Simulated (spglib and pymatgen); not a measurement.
Space group F-43m (No. 216); a = b = c = 7.066 Å, α = β = γ = 90.00°

| atom | site | symmetry | x | y | z |
|---|---|---|---|---|---|
| Yb | 4a | -43m | 0.0000 | 0.0000 | 0.0000 |
| Cu | 16e | .3m | 0.3751 | 0.3751 | 0.3751 |
| Au | 4d | -43m | 0.7500 | 0.7500 | 0.7500 |

In the conventional cell, repeated periodically, the Cu atom at (0.3751, 0.3751, 0.3751) of the first cell is removed; no atom relaxes.

Task: Give the symmetry of the changed crystal and its independent sites.

Result: Trigonal, point group 3m (order 6, from 24), Pearson symbol hR23. Geometry alone; nothing is said of energy. Sites in one of the equivalent settings:

Space group R3m, hexagonal axes (No. 160); a = b = 9.9935 Å, c = 12.2395 Å, α = β = 90.00°, γ = 120.00°

```tsv
atom	site	symmetry	x	y	z
Yb	3a	3m	0.0000	0.0000	0.0000
Cu	9b	.m	0.1667	0.0834	0.2083
Cu	9b	.m	0.5000	0.5000	0.3751
Cu	18c	1	0.2500	0.2500	0.8750
Au	9b	.m	0.5000	0.5000	0.7500
Yb	9b	.m	0.0000	0.5000	0.0000
Cu	9b	.m	0.0833	0.1666	0.5416
Au	3a	3m	0.0000	0.0000	0.7500
```

Coordinates from mp-1077165 of the Materials Project (computed, not measured). By spglib and pymatgen, symprec 0.01 Å.
